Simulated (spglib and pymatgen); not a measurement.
**Nd$_{5}$As$_{2}$ClO$_{10}$ in C2/m**

Space group C2/m (No. 12); a = 12.534 Å, b = 5.742 Å, c = 9.117 Å, α = γ = 90.00°, β = 116.25°

```csv
atom,site,symmetry,x,y,z
Nd,4i,m,0.4997,0.0000,0.2920
Nd,4i,m,0.2464,0.5000,0.1276
Nd,2a,2/m,0.0000,0.0000,0.0000
As,4i,m,0.2149,0.0000,0.3926
Cl,2c,2/m,0.5000,0.5000,0.5000
O,8j,1,0.3795,0.2464,0.0842
O,8j,1,0.1413,0.2356,0.2467
O,4i,m,0.3602,0.0000,0.3993
```

List all atoms of the conventional cell.

36 atoms, in fractional coordinates:

| atom | x | y | z |
|---|---|---|---|
| Nd | 0.0003 | 0.5000 | 0.7080 |
| Nd | 0.4997 | 0.0000 | 0.2920 |
| Nd | 0.5003 | 0.0000 | 0.7080 |
| Nd | 0.9997 | 0.5000 | 0.2920 |
| Nd | 0.2464 | 0.5000 | 0.1276 |
| Nd | 0.2536 | 0.0000 | 0.8724 |
| Nd | 0.7464 | 0.0000 | 0.1276 |
| Nd | 0.7536 | 0.5000 | 0.8724 |
| Nd | 0.0000 | 0.0000 | 0.0000 |
| Nd | 0.5000 | 0.5000 | 0.0000 |
| As | 0.2149 | 0.0000 | 0.3926 |
| As | 0.2851 | 0.5000 | 0.6074 |
| As | 0.7149 | 0.5000 | 0.3926 |
| As | 0.7851 | 0.0000 | 0.6074 |
| Cl | 0.0000 | 0.0000 | 0.5000 |
| Cl | 0.5000 | 0.5000 | 0.5000 |
| O | 0.1205 | 0.2536 | 0.9158 |
| O | 0.1205 | 0.7464 | 0.9158 |
| O | 0.3795 | 0.2464 | 0.0842 |
| O | 0.3795 | 0.7536 | 0.0842 |
| O | 0.6205 | 0.2464 | 0.9158 |
| O | 0.6205 | 0.7536 | 0.9158 |
| O | 0.8795 | 0.2536 | 0.0842 |
| O | 0.8795 | 0.7464 | 0.0842 |
| O | 0.1413 | 0.2356 | 0.2467 |
| O | 0.1413 | 0.7644 | 0.2467 |
| O | 0.3587 | 0.2644 | 0.7533 |
| O | 0.3587 | 0.7356 | 0.7533 |
| O | 0.6413 | 0.2644 | 0.2467 |
| O | 0.6413 | 0.7356 | 0.2467 |
| O | 0.8587 | 0.2356 | 0.7533 |
| O | 0.8587 | 0.7644 | 0.7533 |
| O | 0.1398 | 0.5000 | 0.6007 |
| O | 0.3602 | 0.0000 | 0.3993 |
| O | 0.6398 | 0.0000 | 0.6007 |
| O | 0.8602 | 0.5000 | 0.3993 |

The structure is the DFT-relaxed one (GGA, GGA+U or r2SCAN) of Materials Project entry mp-558340. By spglib and pymatgen, symprec 0.01 Å.
